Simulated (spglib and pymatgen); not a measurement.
**ZrHg$_{3}$(SCl$_{3}$)$_{2}$ in P2₁/c**

Space group P2₁/c (No. 14); a = 6.784 Å, b = 7.545 Å, c = 13.284 Å, α = γ = 90.00°, β = 91.47°

```
atom  site  symmetry       x       y       z
----  ----  --------  ------  ------  ------
Zr      2b        -1  0.5000  0.5000  0.5000
Hg      4e         1  0.0084  0.7053  0.2595
Hg      2c        -1  0.0000  0.0000  0.5000
S       4e         1  0.1526  0.4610  0.1680
Cl      4e         1  0.6475  0.4506  0.3327
Cl      4e         1  0.6331  0.2870  0.0638
Cl      4e         1  0.1865  0.3532  0.4406
```

Task: Expand the sites to the full conventional cell.

Result: 24 atoms, in fractional coordinates:

```
atom       x       y       z
----  ------  ------  ------
Zr    0.5000  0.0000  0.0000
Zr    0.5000  0.5000  0.5000
Hg    0.0084  0.7053  0.2595
Hg    0.0084  0.7947  0.7595
Hg    0.9916  0.2053  0.2405
Hg    0.9916  0.2947  0.7405
Hg    0.0000  0.0000  0.5000
Hg    0.0000  0.5000  0.0000
S     0.1526  0.0390  0.6680
S     0.1526  0.4610  0.1680
S     0.8474  0.5390  0.8320
S     0.8474  0.9610  0.3320
Cl    0.3525  0.5494  0.6673
Cl    0.3525  0.9506  0.1673
Cl    0.6475  0.0494  0.8327
Cl    0.6475  0.4506  0.3327
Cl    0.3669  0.7130  0.9362
Cl    0.3669  0.7870  0.4362
Cl    0.6331  0.2130  0.5638
Cl    0.6331  0.2870  0.0638
Cl    0.1865  0.1468  0.9406
Cl    0.1865  0.3532  0.4406
Cl    0.8135  0.6468  0.5594
Cl    0.8135  0.8532  0.0594
```

Structure: Materials Project mp-554183, relaxed with DFT. By spglib and pymatgen, symprec 0.01 Å.
